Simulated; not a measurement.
# Converging the field response of a PbZrO3 (001), PbO faces film

Which settings does the induced dipole of a PbZrO3 (001), PbO faces film need, and which can be cut?

Program: an electronic-structure code. Level of theory: plane-wave DFT, PBE, built-in PAW, in the first sound run; inputs show where later runs differ. Results are calculated unless marked as measured.

### Step 1. Set-up

The cell holds 12 atoms: 3 Pb, 7 O and 2 Zr. Its edges and angles: a = 4.160 Å, b = 4.160 Å, c = 26.320 Å, α = 90.0°, β = 90.0°, γ = 90.0°. It derives from PbZrO3 (perovskite PbZrO3). Vacuum lies along c.

### Step 2. Single point, setting first choice

The first choice: the default cutoff of 420 eV, a 6×6×1 mesh, 18 Å of vacuum, 0.1 V/Å and a tight threshold. Each later run changes one input against this one; other functionals and files bring their own cutoffs.

File input.yaml:

```yaml
crystal:
  lattice:
    - [4.16, 0.0, 0.0]
    - [0.0, 4.16, 0.0]
    - [0.0, 0.0, 26.32]
  atoms:
    - { symbol: Pb, position: [0.0, 0.0, 0.3419452888] }
    - { symbol: O, position: [0.5, 0.5, 0.3419452888] }
    - { symbol: Zr, position: [0.5, 0.5, 0.4209726444] }
    - { symbol: O, position: [0.0, 0.5, 0.4209726444] }
    - { symbol: O, position: [0.5, 0.0, 0.4209726444] }
    - { symbol: Pb, position: [0.0, 0.0, 0.5] }
    - { symbol: O, position: [0.5, 0.5, 0.5] }
    - { symbol: Zr, position: [0.5, 0.5, 0.5790273556] }
    - { symbol: O, position: [0.0, 0.5, 0.5790273556] }
    - { symbol: O, position: [0.5, 0.0, 0.5790273556] }
    - { symbol: Pb, position: [0.0, 0.0, 0.6580547112] }
    - { symbol: O, position: [0.5, 0.5, 0.6580547112] }
kpoints:
  mp_grid: { grid: [6, 6, 1] }
hamiltonian:
  xc: pbe
scf:
  occupations: { method: fixed }
  convergence: { dr2_threshold: 1.0e-10 }
efield:
  axis: 3
  dipole_correction: true
  ramp_position: 0.97
  ramp_width: 0.06
  amplitude: 0.1
output:
  write_potential: true
  write_density: true
  volumetric_format: npy
```

Command:

```bash
$ dft run input.yaml --threads 4 --pin off --max-ram 6144MiB --backend cpu --events-out ev --progress --plain --runs-dir out
```

Numbers of over 12 decimals in the logs are rounded to 6 here.

Log:

```text
Engine: dft, x86_64-unknown-linux-gnu
Pseudopotentials: kind: paw
Pseudopotential: Pb, paw, valence charge 14, recommended cutoff 420 eV (normal), Pb.paw
Pseudopotential: O, paw, valence charge 6, recommended cutoff 420 eV (normal), O.paw
Pseudopotential: Zr, paw, valence charge 12, recommended cutoff 420 eV (normal), Zr.paw
Functional definition: PBE
  parameter kappa = 0.804
  parameter beta = 0.066725
  exchange = pbe_x(kappa = kappa, mu = beta*pi^2/3)
  correlation = pbe_c(beta = beta)
Crystal: 12 atoms, lattice volume = 455.483 Å³
Basis set: ecut = 420 eV, 8831 PW (Γ)
Bands: 66, of which v1, the nominal top of the filled ones, is band 54 counted from 1 (53 counted from 0)
Symmetry: 8 space group operations
k-points: 10 of 36
Non-local potential: Pb, projectors of the file, l = 0: 2, l = 1: 2, l = 2: 2, l = 3: 2
Non-local potential: O, projectors of the file, l = 0: 2, l = 1: 2, l = 2: 1
Non-local potential: Zr, projectors of the file, l = 0: 3, l = 1: 2, l = 2: 2, l = 3: 2
PAW form: soft (Blöchl's): semilocal exchange-correlation on the pseudo side does not see the compensation charge
PAW one-centre angular grid: Pb, 590 points (default); XC on 64 Gauss nodes
PAW one-centre angular grid: O, 110 points (default); XC on 64 Gauss nodes
PAW one-centre angular grid: Zr, 590 points (default); XC on 64 Gauss nodes
Initial density: superposition of atomic densities (neutral atoms: chi_scale 0, normalization atom, screened)
Initial wavefunctions: pseudopotential atomic-orbital guess
Functional: x = pbe(κ = 0.804, μ = 0.219515), c = pbe(β = 0.066725)
SCF iter   1: F=—  HF=-48085.439310 eV  |F-HF|=—  |Δ(HF+E_count)|=         —  Δρ=1.08e-1  dr2=6.83e1  ethr=3.10e-3  p=0.106 e·Å  D=4.20e-2 V/Å  ΔV_dip=-1.11 eV  dr2_dipole=1.68e-3  V_vac-E_F(+/−)=10.61/9.31 eV  ⟨swp⟩=5.0  Hψ=2319  notcnv=0  defer=91
efield: sawtooth ramp at fractional position 0.9700 (set: `efield.ramp_position`, or a place that a band, a saddle search or an elastic batch's reference lends), width 0.0600; the density the first Hamiltonian is built on has a dipole p = 0.106 e·Å; the dipole correction subtracts the counter field D = 4.20e-2 V/Å, which shifts the + side's vacuum level by -1.11 eV against the − side's; the planar-averaged density in the ramp window peaks in size at 3.5e-6 e/Å³
preconditioner: auto → Resta (q_TF=auto, 2.146 Å⁻¹)  ε∞=2.2  [insulator: Δε(μ)=4.583 eV  Ē_g=15.953 eV  n_scr=72 (ndim 8)  ℏωp=17.7 eV  f_vac=0.546  ε∞_Penn≈2.2  vacuum switching on, ρ_ref=1.8e-2 e/Å³]
SCF iter   2: F=—  HF=-48069.674739 eV  |F-HF|=—  |Δ(HF+E_count)|=    1.58e1  Δρ=7.37e-2  dr2=1.59e1  ethr=3.10e-3  p=0.083 e·Å  D=3.28e-2 V/Å  ΔV_dip=-0.86 eV  dr2_dipole=3.60e-3  V_vac-E_F(+/−)=4.61/3.06 eV  ⟨swp⟩=4.0  Hψ=1658  notcnv=0  defer=90  κ⁻¹=1.0e0(r=1)
SCF iter   3: F=—  HF=-48066.575397 eV  |F-HF|=—  |Δ(HF+E_count)|=    3.10e0  Δρ=1.92e-2  dr2=2.39e0  ethr=3.10e-3  p=0.105 e·Å  D=4.16e-2 V/Å  ΔV_dip=-1.10 eV  dr2_dipole=1.53e-3  V_vac-E_F(+/−)=6.12/4.81 eV  ⟨swp⟩=2.4  Hψ=1279  notcnv=0  defer=86  κ⁻¹=1.8e-2(r=2)
SCF iter   4: F=—  HF=-48066.107070 eV  |F-HF|=—  |Δ(HF+E_count)|=   4.68e-1  Δρ=1.21e-2  dr2=5.98e-1  ethr=2.21e-3  p=0.089 e·Å  D=3.53e-2 V/Å  ΔV_dip=-0.93 eV  dr2_dipole=1.23e-4  V_vac-E_F(+/−)=5.36/3.88 eV  ⟨swp⟩=2.3  Hψ=931  notcnv=0  defer=84  κ⁻¹=5.7e-3(r=3)
SCF iter   5: F=—  HF=-48065.996089 eV  |F-HF|=—  |Δ(HF+E_count)|=   1.11e-1  Δρ=3.80e-3  dr2=6.52e-2  ethr=5.53e-4  p=0.088 e·Å  D=3.49e-2 V/Å  ΔV_dip=-0.92 eV  dr2_dipole=2.13e-4  V_vac-E_F(+/−)=5.03/3.55 eV  ⟨swp⟩=3.1  Hψ=906  notcnv=0  defer=99  κ⁻¹=4.2e-4(r=4)
SCF iter   6: F=—  HF=-48065.992954 eV  |F-HF|=—  |Δ(HF+E_count)|=   3.14e-3  Δρ=1.95e-3  dr2=3.16e-2  ethr=6.03e-5  p=0.098 e·Å  D=3.88e-2 V/Å  ΔV_dip=-1.02 eV  dr2_dipole=2.60e-4  V_vac-E_F(+/−)=5.26/3.87 eV  ⟨swp⟩=3.2  Hψ=1003  notcnv=0  defer=100  κ⁻¹=1.1e-4(r=5)
SCF iter   7: F=—  HF=-48065.987963 eV  |F-HF|=—  |Δ(HF+E_count)|=   4.99e-3  Δρ=6.28e-4  dr2=1.68e-3  ethr=2.92e-5  p=0.093 e·Å  D=3.68e-2 V/Å  ΔV_dip=-0.97 eV  dr2_dipole=5.91e-7  V_vac-E_F(+/−)=5.16/3.72 eV  ⟨swp⟩=2.8  Hψ=841  notcnv=0  defer=98  κ⁻¹=4.9e-6(r=6)
SCF iter   8: F=—  HF=-48065.988537 eV  |F-HF|=—  |Δ(HF+E_count)|=   5.74e-4  Δρ=2.53e-4  dr2=4.37e-4  ethr=1.56e-6  p=0.093 e·Å  D=3.68e-2 V/Å  ΔV_dip=-0.97 eV  dr2_dipole=5.21e-8  V_vac-E_F(+/−)=5.11/3.67 eV  ⟨swp⟩=2.7  Hψ=939  notcnv=0  defer=98  κ⁻¹=8.4e-7(r=7)
SCF iter   9: F=—  HF=-48065.988492 eV  |F-HF|=—  |Δ(HF+E_count)|=   4.50e-5  Δρ=8.37e-5  dr2=2.32e-5  ethr=4.04e-7  p=0.092 e·Å  D=3.66e-2 V/Å  ΔV_dip=-0.96 eV  dr2_dipole=1.29e-6  V_vac-E_F(+/−)=5.13/3.68 eV  ⟨swp⟩=2.0  Hψ=798  notcnv=0  defer=88  κ⁻¹=3.3e-7(r=8)
SCF iter  10: F=—  HF=-48065.988506 eV  |F-HF|=—  |Δ(HF+E_count)|=   1.47e-5  Δρ=4.28e-5  dr2=1.76e-5  ethr=2.15e-8  p=0.093 e·Å  D=3.68e-2 V/Å  ΔV_dip=-0.97 eV  dr2_dipole=1.10e-7  V_vac-E_F(+/−)=5.13/3.69 eV  ⟨swp⟩=2.0  Hψ=886  notcnv=0  defer=74  κ⁻¹=2.6e-7(r=8)
SCF iter  11: F=—  HF=-48065.988496 eV  |F-HF|=—  |Δ(HF+E_count)|=   1.08e-5  Δρ=1.46e-5  dr2=8.82e-7  ethr=1.63e-8  p=0.093 e·Å  D=3.68e-2 V/Å  ΔV_dip=-0.97 eV  dr2_dipole=9.06e-9  V_vac-E_F(+/−)=5.12/3.68 eV  ⟨swp⟩=2.0  Hψ=814  notcnv=0  defer=69  κ⁻¹=7.9e-7(r=8)
SCF iter  12: F=—  HF=-48065.988770 eV  |F-HF|=—  |Δ(HF+E_count)|=   2.74e-4  Δρ=5.52e-6  dr2=1.10e-7  ethr=8.17e-10  p=0.093 e·Å  D=3.68e-2 V/Å  ΔV_dip=-0.97 eV  dr2_dipole=3.98e-9  V_vac-E_F(+/−)=5.12/3.68 eV  ⟨swp⟩=2.0  Hψ=885  notcnv=0  defer=68  κ⁻¹=3.9e-7(r=8)
SCF iter  13: F=—  HF=-48065.988770 eV  |F-HF|=—  |Δ(HF+E_count)|=   7.63e-8  Δρ=2.41e-6  dr2=1.95e-8  ethr=1.02e-10  p=0.093 e·Å  D=3.68e-2 V/Å  ΔV_dip=-0.97 eV  dr2_dipole=1.41e-9  V_vac-E_F(+/−)=5.12/3.68 eV  ⟨swp⟩=2.0  Hψ=871  notcnv=0  defer=68  κ⁻¹=3.5e-7(r=8)
SCF iter  14: F=—  HF=-48065.988770 eV  |F-HF|=—  |Δ(HF+E_count)|=   1.79e-8  Δρ=1.17e-6  dr2=4.18e-9  ethr=1.80e-11  p=0.093 e·Å  D=3.68e-2 V/Å  ΔV_dip=-0.97 eV  dr2_dipole=9.15e-11  V_vac-E_F(+/−)=5.12/3.68 eV  ⟨swp⟩=2.3  Hψ=1003  notcnv=0  defer=68  κ⁻¹=5.4e-7(r=8)
SCF iter  15: F=—  HF=-48065.988770 eV  |F-HF|=—  |Δ(HF+E_count)|=   2.90e-9  Δρ=5.19e-7  dr2=6.66e-10  ethr=3.87e-12  p=0.093 e·Å  D=3.68e-2 V/Å  ΔV_dip=-0.97 eV  dr2_dipole=3.95e-13  V_vac-E_F(+/−)=5.12/3.68 eV  ⟨swp⟩=2.0  Hψ=856  notcnv=0  defer=68  κ⁻¹=4.9e-7(r=8)
SCF iter  16: F=—  HF=-48065.988770 eV  |F-HF|=—  |Δ(HF+E_count)|=  5.31e-10  Δρ=2.19e-7  dr2=1.53e-10  ethr=1.00e-12  p=0.093 e·Å  D=3.68e-2 V/Å  ΔV_dip=-0.97 eV  dr2_dipole=6.57e-13  V_vac-E_F(+/−)=5.12/3.68 eV  ⟨swp⟩=2.0  Hψ=833  notcnv=0  defer=68  κ⁻¹=7.1e-7(r=8)
SCF iter  17: F=-48065.988770 eV  HF=-48065.988770 eV  |F-HF|=7.28e-12  |Δ(HF+E_count)|=  1.09e-10  Δρ=4.85e-8  dr2=8.70e-12  ethr=1.00e-12  p=0.093 e·Å  D=3.68e-2 V/Å  ΔV_dip=-0.97 eV  dr2_dipole=1.42e-14  V_vac-E_F(+/−)=5.12/3.68 eV  ⟨swp⟩=14.5  Hψ=2931  notcnv=0
SCF 1 converged in 17 iterations: F = -48065.988770 eV  dr2 = 8.70e-12
  greatest PAW one-centre occupation: 0.995 electrons in one spin orbital (limit 2), on the Zr atom at site 7 (counted from 0), in its partial waves of l = 0
WARN: The output density's exchange-correlation potential varies sharply where the density is thin. Do not read a vacuum level from v_tot or v_xc, or from such a field of the output density. On a cell that repeats whose density bears no net charge and no dipole along the vacuum's axis use v_es (v_loc + v_h of the components); under efield.dipole_correction with no amplitude use v_es + v_field, which holds any externa [...]
SCF converged after 17 iterations
Stability not checked: this state was not tested for a lower state beside it, because the mixer in use, unlike msr1, does not test its closes by its own steps (another_mixer; see scf.mixing.algorithm and scf.lower_state_search)
Free energy (F): -48065.988770 eV
Harris-Foulkes:  -48065.988770 eV  (|F-HF|=7.28e-12)
Internal energy: -48065.988770 eV  (E = F + TS)
E sigma→0 (E₀):  -48065.988770 eV
Fermi energy:    1.205732 eV
Dipole field:    D = 0.036756 V/Å  (p = 0.092521 e·Å, saw-weighted, corrected)
Work function:   not extracted (applied field tilts the vacuum); planar V_es + V_field profile in the machine report
Levels:          The Fermi level and band energies are counted from a zero that moves with the ramp; work functions are not
--- Per-component energies (eV) ---
  E_band       = -1211.171472
  E_kinetic    = 2744.982355
  E_local      = -108127.035190  (includes V_loc(G=0)·N_el)
  E_nonlocal   = 1536.348139
  E_hartree    = 52733.108544
  E_xc         = -1504.792950
  E_vxc        = -1440.301331  (∫ρ·V_xc dr)
  E_paw        = -38216.502853  (= ΣΔE_a)
  E_vpaw       = -1391.394342  (= ΣTr[D̂ρ^β])
  E_aug_tail   = 0.017375  (compensation charges beyond the density's cutoff)
  E_efield     = -0.007552  (sawtooth field / dipole correction)
  E_vefield    = -0.005851  (∫n·V_field dr)
  E_ewald      = 42767.893362
  E_smearing   = -0.000000  (= −TS)
  E_closure    = -0.000000  (closes the sum)
  Σ components = -48065.988770   (vs F -48065.988770, Δ=0.00e0)
--- Band table (eV; the first three rows and the last of 10) ---
  k-point 0: bands = [... 50 lower, 0.4005, 0.4005, 0.5352, 0.8575, 2.8374, 3.5052, 4.5883, 4.6512, ... 8 higher]
  k-point 1: bands = [... 50 lower, 0.3456, 0.4116, 0.4264, 0.8568, 3.1687, 3.5523, 4.9318, 5.0787, ... 8 higher]
  k-point 2: bands = [... 50 lower, 0.5041, 0.6720, 0.8012, 0.9015, 3.6419, 3.7773, 3.8329, 3.9724, ... 8 higher]
  k-point 9: bands = [... 50 lower, 0.7110, 0.7274, 0.7462, 0.7462, 4.1985, 4.4927, 5.0990, 5.0990, ... 8 higher]
```

It took 7.1 s on 4 threads of Intel Xeon 6975P-C (Granite Rapids), shared host; peak memory 1.1 GiB; 27 s of CPU time.

In the SCF lines HF is the Harris–Foulkes energy and dr2 the Hartree energy of the density residual, in eV; the loop may stop once dr2 is under the threshold and the program's other checks hold. Hψ counts applications of the Hamiltonian.

Numbers from this step:

| Property | Result |
| --- | --- |
| gap on the k-mesh | 1.632 eV |
| dipole along the normal | 0.09252 e·Å |
| equivalent conductor thickness p/(ε₀AE) | 9.674 Å |

Running mean over 4.16 Å of the planar mean, with the applied field; the ramp of the sawtooth is left out. Table of electron's electrostatic potential energy less the highest filled level by z:

```
z (Å)  electron's electrostatic potential energy less the highest filled level (eV)
  3.5                                                                          3.96
  4.0                                                                          4.00
  4.5                                                                          4.05
  5.0                                                                          4.09
  5.5                                                                          4.10
  6.0                                                                          3.98
  6.5                                                                          3.27
  7.0                                                                          1.90
  7.5                                                                         0.637
  8.0                                                                       0.00957
  8.5                                                                        -0.693
  9.0                                                                         -2.46
  9.5                                                                         -4.21
 10.0                                                                         -4.82
 10.5                                                                         -4.97
 11.0                                                                         -5.01
 11.5                                                                         -5.03
 12.0                                                                         -5.03
 12.5                                                                         -5.03
 13.0                                                                         -5.02
 13.5                                                                         -5.01
 14.0                                                                         -5.01
 14.5                                                                         -4.99
 15.0                                                                         -4.98
 15.5                                                                         -4.94
 16.0                                                                         -4.86
 16.5                                                                         -4.61
 17.0                                                                         -3.58
 17.5                                                                         -1.59
 18.0                                                                        -0.174
 18.5                                                                         0.398
 19.0                                                                          1.30
 19.5                                                                          2.77
 20.0                                                                          4.05
 20.5                                                                          4.56
 21.0                                                                          4.71
 21.5                                                                          4.78
 22.0                                                                          4.84
 22.5                                                                          4.89
 23.0                                                                          4.94
```

The dipole corresponds to a conductor 9.674 Å thick.

### Step 3. Run, box 26.3 Å

Edit input.yaml of step 2 so:

```diff
@@ -31,2 +31,4 @@
   amplitude: 0.1
+basis:
+  ecutwfc: "250 eV"
 output:
```

Log:

```text
Warning: basis.ecutwfc = 250 eV is below the records' recommended 420 eV, and the density's cutoff is lower with it unless basis.ecutrho_ratio is high enough to keep the records' density cutoff: compare with a run at a higher cutoff
[...]
Crystal: 12 atoms, lattice volume = 455.483 Å³
Basis set: ecut = 250 eV, 4091 PW (Γ)
[...]
k-point 0: bands = [... 50 lower, 0.3358, 0.3358, 0.5417, 0.8103, 2.8349, 3.5106, 4.5486, 4.6103, ... 8 higher]
  k-point 1: bands = [... 50 lower, 0.3262, 0.3666, 0.4241, 0.8184, 3.1671, 3.5599, 4.9124, 5.0381, ... 8 higher]
  k-point 2: bands = [... 50 lower, 0.4639, 0.6475, 0.8012, 0.8979, 3.6582, 3.7868, 3.8440, 3.9726, ... 8 higher]
  k-point 9: bands = [... 50 lower, 0.6844, 0.7298, 0.7663, 0.7663, 4.2314, 4.5344, 5.1248, 5.1248, ... 8 higher]
[key lines of the parts left out:]
SCF converged after 17 iterations
Free energy (F): -48051.487400 eV
Fermi energy:    1.202310 eV
Dipole field:    D = 0.036789 V/Å  (p = 0.092603 e·Å, saw-weighted, corrected)
```

The job ended after 3.4 s (4 threads; peak memory 0.67 GiB; 12 s of CPU time).

The dipole corresponds to a conductor 9.683 Å thick, +0.09 % from the first choice, at 0.46 times its CPU time.

### Step 4. Run, box 26.3 Å (run 2)

Edit input.yaml of step 3 so:

```diff
@@ -32,3 +32,3 @@
 basis:
-  ecutwfc: "250 eV"
+  ecutwfc: "330 eV"
 output:
```

Log:

```text
[...]
Crystal: 12 atoms, lattice volume = 455.483 Å³
Basis set: ecut = 330 eV, 6173 PW (Γ)
Bands: 66, of which v1, the nominal top of the filled ones, is band 54 counted from 1 (53 counted from 0)
Symmetry: 8 space group operations
k-points: 10 of 36
[...]
k-point 0: bands = [... 50 lower, 0.4037, 0.4037, 0.5397, 0.8634, 2.8350, 3.5029, 4.5813, 4.6440, ... 8 higher]
  k-point 1: bands = [... 50 lower, 0.3461, 0.4130, 0.4282, 0.8607, 3.1667, 3.5499, 4.9276, 5.0721, ... 8 higher]
  k-point 2: bands = [... 50 lower, 0.5089, 0.6732, 0.8004, 0.9024, 3.6397, 3.7738, 3.8296, 3.9686, ... 8 higher]
  k-point 9: bands = [... 50 lower, 0.7199, 0.7220, 0.7430, 0.7430, 4.1976, 4.4908, 5.0942, 5.0942, ... 8 higher]
[key lines of the parts left out:]
SCF converged after 17 iterations
Free energy (F): -48064.661840 eV
Fermi energy:    1.201265 eV
Dipole field:    D = 0.036770 V/Å  (p = 0.092555 e·Å, saw-weighted, corrected)
```

The job ended after 4.6 s (4 threads; peak memory 0.83 GiB).

The dipole corresponds to a conductor 9.678 Å thick, +0.04 % from the first choice, at 0.65 times its CPU time.

### Step 5. Single point, box 26.3 Å

Edit input.yaml of step 4 so:

```diff
@@ -32,3 +32,3 @@
 basis:
-  ecutwfc: "330 eV"
+  ecutwfc: "600 eV"
 output:
```

Log:

```text
[...]
Crystal: 12 atoms, lattice volume = 455.483 Å³
Basis set: ecut = 600 eV, 15293 PW (Γ)
Bands: 66, of which v1, the nominal top of the filled ones, is band 54 counted from 1 (53 counted from 0)
Symmetry: 8 space group operations
k-points: 10 of 36
[...]
k-point 0: bands = [... 50 lower, 0.4001, 0.4001, 0.5352, 0.8574, 2.8375, 3.5052, 4.5885, 4.6513, ... 8 higher]
  k-point 1: bands = [... 50 lower, 0.3456, 0.4114, 0.4264, 0.8568, 3.1688, 3.5523, 4.9320, 5.0789, ... 8 higher]
  k-point 2: bands = [... 50 lower, 0.5040, 0.6720, 0.8013, 0.9015, 3.6419, 3.7774, 3.8330, 3.9725, ... 8 higher]
  k-point 9: bands = [... 50 lower, 0.7108, 0.7277, 0.7462, 0.7462, 4.1986, 4.4928, 5.0993, 5.0993, ... 8 higher]
[key lines of the parts left out:]
SCF converged after 17 iterations
Free energy (F): -48066.033808 eV
Fermi energy:    1.206009 eV
Dipole field:    D = 0.036758 V/Å  (p = 0.092525 e·Å, saw-weighted, corrected)
```

Run time: 11 s. Hardware: 4 threads; peak memory 1.6 GiB; 44 s of CPU time.

The dipole corresponds to a conductor 9.675 Å thick, +0.00 % from the first choice, at 1.6 times its CPU time.

### Step 6. Run, box 26.3 Å (run 3)

Edit input.yaml of step 5 so:

```diff
@@ -19,3 +19,3 @@
 kpoints:
-  mp_grid: { grid: [6, 6, 1] }
+  mp_grid: { grid: [1, 1, 1] }
 hamiltonian:
@@ -31,4 +31,2 @@
   amplitude: 0.1
-basis:
-  ecutwfc: "600 eV"
 output:
```

Log:

```text
[...]
Crystal: 12 atoms, lattice volume = 455.483 Å³
Basis set: ecut = 420 eV, 8831 PW (Γ)
Bands: 66, of which v1, the nominal top of the filled ones, is band 54 counted from 1 (53 counted from 0)
Symmetry: 8 space group operations
k-points: 1
[...]
Internal energy: -48052.316822 eV  (E = F + TS)
E sigma→0 (E₀):  -48052.316822 eV
Fermi energy:    1.436560 eV
Dipole field:    D = 0.040664 V/Å  (p = 0.102357 e·Å, saw-weighted, corrected)
Work function:   not extracted (applied field tilts the vacuum); planar V_es + V_field profile in the machine report
[...]
--- Band table (eV) ---
  k-point 0: bands = [... 50 lower, 1.4062, 1.4062, 1.4366, 1.4366, 2.9233, 3.6434, 3.9352, 3.9688, ... 8 higher]
[key lines of the parts left out:]
SCF converged after 18 iterations
Free energy (F): -48052.316822 eV
```

Elapsed: 1.1 s, on 4 threads; peak memory 0.49 GiB.

The dipole corresponds to a conductor 10.703 Å thick, +10.63 % from the first choice, at 0.12 times its CPU time.

[end of part 1 of 3]

[Logs are printed without paths, hosts, clocks, repeated set-up lines and the standing remarks that a program may print on its own settings, such as how far it seeks lower states.]

[Hosts, paths, dates, database ids (printed as entryN), source tags and the programs' standing remarks are cut or masked in the printed files.]

[Maps of the electrostatic potential energy from the program leave out the sawtooth potential of an applied field or a dipole correction, so their vacuum need not be flat; planar profiles and work functions include it.]
